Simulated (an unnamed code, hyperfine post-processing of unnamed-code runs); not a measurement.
# Reading the 7Li spectrum of Li2MnP2HO8

Calculated values: DFT, r2SCAN, plane-wave PAW, default files (PAW set soft_2), collinear spin, scalar-relativistic (unnamed code), contact and point-dipole shifts scaled to 340 K with Θ = 0 K (a pure Curie law); spin-only moments, above the ordering temperature.

```cif
data_structure
_symmetry_space_group_name_H-M 'P 1'
_symmetry_Int_Tables_number 1
_cell_length_a 4.7716
_cell_length_b 8.3263
_cell_length_c 7.6177
_cell_angle_alpha 90.000
_cell_angle_beta 104.422
_cell_angle_gamma 90.000
_cell_volume 293.11
loop_
_atom_site_label
_atom_site_type_symbol
_atom_site_fract_x
_atom_site_fract_y
_atom_site_fract_z
_atom_site_occupancy
Mn1 Mn 0.75401 0.49870 0.24428 1
Mn2 Mn 0.24599 0.99870 0.75572 1
P3 P 0.37741 0.35802 0.50220 1
P4 P 0.62259 0.85802 0.49780 1
P5 P 0.87257 0.13916 0.01101 1
P6 P 0.12743 0.63916 0.98899 1
O7 O 0.37313 0.52809 0.09707 1
O8 O 0.26280 0.19738 0.54401 1
O9 O 0.38716 0.84132 0.60389 1
O10 O 0.50436 0.44619 0.68866 1
O11 O 0.62687 0.02809 0.90293 1
O12 O 0.75806 0.30394 0.04365 1
O13 O 0.49564 0.94619 0.31134 1
O14 O 0.61284 0.34132 0.39611 1
O15 O 0.89583 0.65756 0.10140 1
O16 O 0.99321 0.05055 0.19019 1
O17 O 0.73720 0.69738 0.45599 1
O18 O 0.86531 0.97305 0.59541 1
O19 O 0.00679 0.55055 0.80981 1
O20 O 0.10417 0.15756 0.89860 1
O21 O 0.24194 0.80394 0.95635 1
O22 O 0.13469 0.47305 0.40459 1
Li23 Li 0.35051 0.35992 0.90295 1
Li24 Li 0.64949 0.85992 0.09705 1
Li25 Li 0.86814 0.13884 0.40090 1
Li26 Li 0.13186 0.63884 0.59910 1
H27 H 0.28416 0.98737 0.26775 1
H28 H 0.71584 0.48737 0.73225 1
```

7Li MAS at 9.4 T (155.6 MHz), 62.5 kHz, 340 K; contact and dipolar shift alone, no orbital or quadrupolar part; lines under 1.5 % of the strongest are left out. NMR lines, with heights relative to the strongest:

```
position (ppm)  intensity
       -1049.0        3.0
        -977.8        2.9
        -647.2         20
        -576.0         20
        -245.4        100
        -174.3        100
         156.3         79
         227.5         80
         558.1         37
         629.3         37
         959.9         37
        1031.1         37
        1361.7        9.5
        1432.9        9.3
        1763.5        2.7
        1834.7        2.6
```

Q: Find the isotropic shifts among the lines and assign them to the Li sites.

Sidebands are spaced by 402 ppm (the spinning rate over the resonance of 155.6 MHz). An isotropic line need not be the tallest: it is the area-weighted centre of its own family of sidebands, and the one that stays put when the rate is changed. Isotropic shifts: 228 ppm for atom 23 and the 1 atom equivalent to it (2 Mn through links of 91° (1) and 102 to 107° (2)), reduced anisotropy 1214 ppm; 156 ppm for atom 25 and the 1 atom equivalent to it (2 Mn through links of 91° (1) and 102 to 105° (2)), reduced anisotropy 1223 ppm. The families' total areas stand as 1:1; where areas are equal the match rests on the calculation.

Measured cost of this study's runs, whether or not they are used above (unnamed code, Li2MnP2HO8, 28 atoms), all on 4 threads of Arm Neoverse V2, shared host:

| run | level | k-mesh | cutoff | runs | wall time |
| --- | --- | --- | --- | --- | --- |
| relaxation of atoms and fields at the nuclei | r2SCAN, spin-polarised | 4×2×3 | 500 eV | 1 | 7.6 min |
| SCF and fields at the nuclei | r2SCAN, spin-polarised | 5×3×3 | 500 eV | 2 | 2.1 to 2.3 min each |
| SCF and fields at the nuclei | PBEsol, spin-polarised | 5×3×3 | 420 eV | 1 | 39 s |
| SCF and fields at the nuclei | PBEsol+U, spin-polarised | 5×3×3 | 420 eV | 1 | 40 s |

[Logs are printed without paths, hosts, clocks, repeated set-up lines and the standing remarks that a program may print on its own settings, such as how far it seeks lower states.]

[Hosts, paths, dates, database ids (printed as entryN), source tags and the programs' standing remarks are cut or masked in the printed files.]
